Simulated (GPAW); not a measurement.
# Worked example: self-consistent single point of Ca2H3Br (P1, 6 atoms in the cell) in GPAW

Level of theory: PBEsol, GPAW PAW datasets PBEsol (made by gpaw-setup) (plane waves; GPAW 25.7.0).

This input was run:

```python
from ase import Atoms
from ase.units import GPa
from gpaw import GPAW, PW, FermiDirac

atoms = Atoms(['Ca', 'Ca', 'H', 'H', 'H', 'Br'],
              cell=[[3.902940, 0.000000, 0.000000],
                    [-1.951470, 3.380045, 0.000000],
                    [0.000000, 0.000000, 6.853530]],
              scaled_positions=[[0.676564, 0.338459, 0.184706],
                                [0.339802, 0.670800, 0.814868],
                                [0.654299, 0.325892, 0.851078],
                                [0.327674, 0.666166, 0.150003],
                                [-0.000276, -0.000939, -0.002280],
                                [0.001936, -0.000378, 0.501625]],
              pbc=True)

calc = GPAW(mode=PW(800),
            xc='PBEsol',
            kpts={'size': (6, 6, 3), 'gamma': True},
            occupations=FermiDirac(0.01),
            nbands=-6,
            convergence={'density': 1e-05, 'energy': 1e-05, 'bands': -4},
            symmetry={'symmorphic': False, 'tolerance': 0.0005},
            maxiter=100)

atoms.calc = calc

energy = atoms.get_potential_energy()
print('Energy (eV):', round(energy, 6))
forces = atoms.get_forces()
print('Forces (eV/Ang):')
print(forces.round(5))
stress = atoms.get_stress()
print('Stress (GPa, Voigt):', (stress / GPa).round(4))
```

The program printed (abridged):

```
Input parameters:
  convergence: {bands: -4,
                density: 1e-05,
                energy: 1e-05}
  kpts: {gamma: True,
         size: (6, 6, 3)}
  maxiter: 100
  mode: {ecut: 800.0,
         name: pw}
  nbands: -6
  occupations: {fixmagmom: False,
                name: fermi-dirac,
                width: 0.01}
  symmetry: {symmorphic: False,
             tolerance: 0.0005}
  xc: PBEsol

species:
  Ca:
    name: Calcium
    Z: 20.0
    valence: 10
    core: 10
    charge: 0.0
    file: Ca.PBEsol.gz

    # Using partial waves for Ca as LCAO basis

  H:
    name: Hydrogen
    Z: 1.0
    valence: 1
    core: 0
    charge: 0.0
    file: H.PBEsol.gz

    # Using partial waves for H as LCAO basis

  Br:
    name: Bromine
    Z: 35.0
    valence: 7
    core: 28
    charge: 0.0
    file: Br.PBEsol.gz

    # Using partial waves for Br as LCAO basis

Reference energy: -107867.194961  # eV

Spin-paired calculation

Convergence criteria:
 Maximum [total energy] change in last 3 cyles: 1e-05 eV / valence electron
 Maximum integral of absolute [dens]ity change: 1e-05 electrons / valence electron
 Maximum integral of absolute [eigenst]ate change: 4e-08 eV^2 / valence electron
 Maximum number of scf [iter]ations: 100

Symmetries present (total): 1
Symmetries with fractional translations: 0
108 k-points: 6 x 6 x 3 Monkhorst-Pack grid + [1/12,1/12,0.000000]
56 k-points in the irreducible part of the Brillouin zone
       k-points in crystal coordinates                weights
   0:     0.00000000    0.00000000    0.00000000          1/108
   1:     0.00000000    0.00000000    0.33333333          2/108
   2:     0.00000000    0.16666667   -0.33333333          2/108
   [... 7 lines left out ...]
          ...
  55:     0.50000000    0.50000000    0.33333333          2/108

Wave functions: Plane wave expansion
  Cutoff energy: 800.000 eV
  Number of coefficients (min, max): 4609, 4671
  Pulay-stress correction: 0.000000 eV/Ang^3 (de/decut=0.000000)

Occupation numbers: Fermi-Dirac:
  width: 0.0100  # eV

Eigensolver

Densities:
  Coarse grid: 27*27*45 grid
  Fine grid: 54*54*90 grid
  Total Charge: 0.000000

Density mixing:
  Method: separate
  Backend: pulay
  Linear mixing parameter: 0.05
  old densities: 5
  Damping of long wavelength oscillations: 50

Hamiltonian:
  XC and Coulomb potentials evaluated on a 54*54*90 grid
  External potential:
    NoExternalPotential

XC parameters: PBEsol with 2 nearest neighbor stencil

Number of atoms: 6
Number of atomic orbitals: 17
Number of bands in calculation: 21
Number of valence electrons: 30
Bands to converge: 17

Density initialized from atomic densities
  17 bands from LCAO basis set
  4 bands from random numbers

Atomic positions and initial magnetic moments

Positions:
   0 Ca     1.980096    1.144007    1.265888    ( 0.0000,  0.0000,  0.0000)
   1 Ca     0.017181    2.267334    5.584722    ( 0.0000,  0.0000,  0.0000)
   2 H      1.917721    1.101530    5.832889    ( 0.0000,  0.0000,  0.0000)
   3 H     -0.021111    2.251671    1.028050    ( 0.0000,  0.0000,  0.0000)
   4 H      0.000755   -0.003174   -0.015626    ( 0.0000,  0.0000,  0.0000)
   5 Br     0.008294   -0.001278    3.437902    ( 0.0000,  0.0000,  0.0000)

Unit cell:
           periodic     x           y           z      points  spacing
  1. axis:    yes    3.902940    0.000000    0.000000    27     0.1252
  2. axis:    yes   -1.951470    3.380045    0.000000    27     0.1252
  3. axis:    yes    0.000000    0.000000    6.853530    45     0.1523

  Lengths:   3.902940   3.902940   6.853530
  Angles:   90.000000  90.000000 120.000001

Effective grid spacing dv^(1/3) = 0.1402

     iter     time        total  log10-change:
                         energy   eigst   dens
iter:   1 --:--:--   -23.620169   +0.98
iter:   2 --:--:--   -23.553946   +0.11  -1.11
iter:   3 --:--:--   -22.409270   -0.00  -1.15
iter:   4 --:--:--   -22.381394   -0.62  -1.44
iter:   5 --:--:--   -22.351066   -0.96  -1.56
iter:   6 --:--:--   -22.321774   -1.53  -1.73
iter:   7 --:--:--   -22.324003   -1.70  -2.18
iter:   8 --:--:--   -22.322644   -1.76  -2.20
iter:   9 --:--:--   -22.321960   -1.89  -2.94
iter:  10 --:--:--   -22.321510   -1.96  -3.00
iter:  11 --:--:--   -22.321384   -2.08  -3.12
iter:  12 --:--:--   -22.321376c  -2.29  -3.59
iter:  13 --:--:--   -22.321370c  -2.44  -3.66
iter:  14 --:--:--   -22.321360c  -2.50  -3.74
iter:  15 --:--:--   -22.321366c  -2.57  -3.90
iter:  16 --:--:--   -22.321359c  -2.69  -3.92
iter:  17 --:--:--   -22.321358c  -2.72  -4.38
   [... 5 lines left out ...]
iter:  23 --:--:--   -22.321358c  -3.43  -4.71
iter:  24 --:--:--   -22.321358c  -3.58  -4.74
iter:  25 --:--:--   -22.321358c  -3.71  -4.80
iter:  26 --:--:--   -22.321358c  -3.89  -4.86
iter:  27 --:--:--   -22.321358c  -4.13  -4.89
iter:  28 --:--:--   -22.321358c  -4.06  -5.34c
iter:  29 --:--:--   -22.321358c  -4.16  -5.37c
iter:  30 --:--:--   -22.321358c  -4.69  -5.79c
iter:  31 --:--:--   -22.321358c  -4.86  -6.01c
iter:  32 --:--:--   -22.321358c  -5.03  -6.04c
iter:  33 --:--:--   -22.321358c  -5.36  -6.23c
   [... 2 lines left out ...]
iter:  36 --:--:--   -22.321358c  -5.87  -6.36c
iter:  37 --:--:--   -22.321358c  -6.34  -6.57c
iter:  38 --:--:--   -22.321358c  -6.71  -7.05c
iter:  39 --:--:--   -22.321358c  -6.97  -7.18c
iter:  40 --:--:--   -22.321358c  -7.10  -7.21c
iter:  41 --:--:--   -22.321358c  -7.43c -7.30c

Converged after 41 iterations.

Dipole moment: (-0.103732, 0.133382, 0.266915) |e|*Ang

Energy contributions relative to reference atoms: (reference = -107867.194961)

Kinetic:        +17.725568
Potential:      -14.238559
External:        +0.000000
XC:             -24.595246
Entropy (-ST):   -0.000000
Local:           -1.213122
SIC:             +0.000000
--------------------------
Free energy:    -22.321358
Extrapolated:   -22.321358

Showing only first 2 kpts
 Kpt  Band  Eigenvalues  Occupancy
  0    13      2.31086    2.00000
  0    14      5.09247    2.00000
  0    15      7.49107    0.00000
  0    16      7.49250    0.00000

  1    13      1.71844    2.00000
  1    14      5.26589    2.00000
  1    15      7.22500    0.00000
  1    16      7.34187    0.00000

Fermi level: 5.53085

Gap: 1.636 eV
Transition (v -> c):
  (s=0, k=1, n=14, [0.00, 0.00, 0.33]) -> (s=0, k=10, n=15, [0.17, -0.33, -0.33])
Direct/indirect transitions are different
Direct gap: 1.959 eV
Transition at: (s=0, k=1, n=14, [0.00, 0.00, 0.33])
Energy (eV): -22.321358

Forces in eV/Ang:
  0 Ca   -0.13907   -0.06511    0.05562
  1 Ca   -0.09743   -0.08494   -0.03815
  2 H     0.14653    0.11369    0.03178
  3 H     0.14272    0.04749   -0.04030
  4 H    -0.05295   -0.02262    0.03320
  5 Br    0.00022    0.01150   -0.04214

Stress tensor:
     0.008797    -0.000582     0.000295
    -0.000582     0.009050     0.000205
     0.000295     0.000205     0.009623
Stress (GPa, Voigt): [ 1.4094  1.45    1.5418  0.0328  0.0473 -0.0933]
```

The run converged in 41 iterations. GPAW prints stress with tension positive.

The starting cell comes from a database of computed structures (which also holds hypothetical and non-ambient phases and stackings), without a prior relaxation at this level. Its atoms were displaced at random from the sites of space group no. 164.

Cost on one core of a shared machine: roughly 4 min.
